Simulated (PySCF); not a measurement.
Gas-phase reaction: C₂F₆ + F₂ = 2 CF₄

Computed with PySCF and rigid-rotor harmonic-oscillator thermochemistry at 1 bar. † marks an energy on the PBE0/def2-TZVP geometry and frequencies; other levels use their own. 6-31G* has spherical d functions here. All species are closed-shell singlets.

| level | ΔH°(298 K), kJ |
|---|---|
| BLYP/def2-TZVP† | -491 |
| HF/6-31G* | [?] |
| M06-2X/def2-TZVP† | [?] |
| PBE0/def2-QZVP† | -536 |
| PBE0/def2-SVP† | [?] |
| LDA/def2-TZVP† | -534 |

**Question.** Some entries are withheld; supply them.

**Answer.** 
- HF/6-31G*, ΔH°(298 K), kJ: -601
- M06-2X/def2-TZVP†, ΔH°(298 K), kJ: -549
- PBE0/def2-SVP†, ΔH°(298 K), kJ: -557
